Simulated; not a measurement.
Subject: the formation energy of the neutral H_i in IrO2 (rutile, P4₂/mnm). Reaction: 16 IrO2 (rutile) + 1/2 H2 (gas) → cell A.

Cell A: a supercell of 48 sites of IrO2 (rutile, P4₂/mnm) with H off the lattice sites (1 O at 1.00 Å); partly filled levels (a metallic host or states in the gap) with PBE; an odd number of electrons; spin state with PBE: no moments, k-point mesh 3×3×4.
```xyz
49
Lattice="9.0581 0.0000 0.0000 0.0000 9.0581 0.0000 0.0000 0.0000 6.3597" Properties=species:S:1:pos:R:3 pbc="T T T"
Ir     2.2363     2.2315     1.5667
Ir    -0.0050    -0.0300     0.0000
O      3.1110     3.1261     0.0000
O      1.4432     1.2976     0.0000
O      3.6752     0.8766     1.5937
O      0.8304     3.6229     1.5751
Ir     2.2363     2.2315     4.7930
Ir     0.0021    -0.0163     3.1799
O      2.9593     3.3398     3.1799
O      1.3958     1.3687     3.1799
O      3.6752     0.8766     4.7660
O      0.8304     3.6229     4.7846
Ir     2.2796     6.7879     1.5864
Ir    -0.0058     4.5256     0.0000
O      3.1276     7.6751     0.0000
O      1.4181     5.9039     0.0000
O      3.7083     5.4234     1.5870
O      0.8553     8.1547     1.5940
Ir     2.2796     6.7879     4.7734
Ir    -0.0251     4.5094     3.1799
O      3.1332     7.6652     3.1799
O      1.4581     5.8530     3.1799
O      3.7083     5.4234     4.7728
O      0.8553     8.1547     4.7657
Ir     6.7943     2.2524     1.5892
Ir     4.5319     0.0005     0.0000
O      7.6570     3.1257     0.0000
O      5.9296     1.3889     0.0000
O      8.1955     0.8551     1.5886
O      5.4022     3.6508     1.5935
Ir     6.7943     2.2524     4.7706
Ir     4.5334    -0.0029     3.1799
O      7.6458     3.1181     3.1799
O      5.9225     1.3930     3.1799
O      8.1955     0.8551     4.7712
O      5.4022     3.6508     4.7662
Ir     6.8069     6.7983     1.5868
Ir     4.5390     4.5187     0.0000
O      7.6509     7.6624     0.0000
O      5.9442     5.9156     0.0000
O      8.2029     5.4038     1.5894
O      5.3983     8.1869     1.5894
Ir     6.8069     6.7983     4.7729
Ir     4.6086     4.5847     3.1799
O      7.6643     7.6645     3.1799
O      5.9960     5.9309     3.1799
O      8.2029     5.4038     4.7703
O      5.3983     8.1869     4.7703
H      2.3050     4.0983     3.1799
```

Reference: IrO2 (rutile, P4₂/mnm), 48 atoms in the cell, the relaxed perfect crystal repeated, atoms not moved again; metallic (partly filled levels) with PBE; spin state with PBE: run without spin, k-point mesh 3×3×4 on the run's own vectors.

Reference: an isolated H2 molecule (singlet) in a box of 11 × 11 × 13 Å.

All numbers come from an electronic-structure code, plane waves with PAW, the program's default PAW set, cutoff 420 eV, 500 eV for r2SCAN. The structures are at rest with PBE, within the held lattices; other levels are single points on them. Neutral cells; Fermi-Dirac smearing of at most 0.05 eV in the solids, energies taken to zero width. The lattices are those relaxed with PBE, so at other levels the solids can be strained, which adds to the spread. Larger cells are relaxed from a start prepared with the learned potential CHGNet, on a coarser mesh till forces fall under 0.03 eV/Å, which some starts already meet. A dispersion term (D3(BJ), or D4 for r2SCAN) was computed beside these levels and is taken off wherever the name lacks it. No zero-point or thermal terms. The structures are the rest points that the relaxations reached, not proven lowest. Spin-orbit coupling is left out. The d electrons get no Hubbard U. Values are for these cell sizes. Mesh and cell size may move defect energies by 0.1 eV or more. The value holds for the reservoirs listed; other chemical potentials shift it. Cell A has symmetry Pm within 0.02 Å and got no random move, so less symmetric positions, which may lie lower, weren't tried.

Q: What is the computed value (PBE)?

A: 0.23 eV, for 16 IrO2 (rutile) + 1/2 H2 (gas) → cell A.

Q: How does the value move with the functional?

A: 
```csv
Level,value (eV),less PBE
r2SCAN,-0.03,-0.26
```

The levels shown span 0.26 eV, from r2SCAN (-0.03) to PBE (0.23).
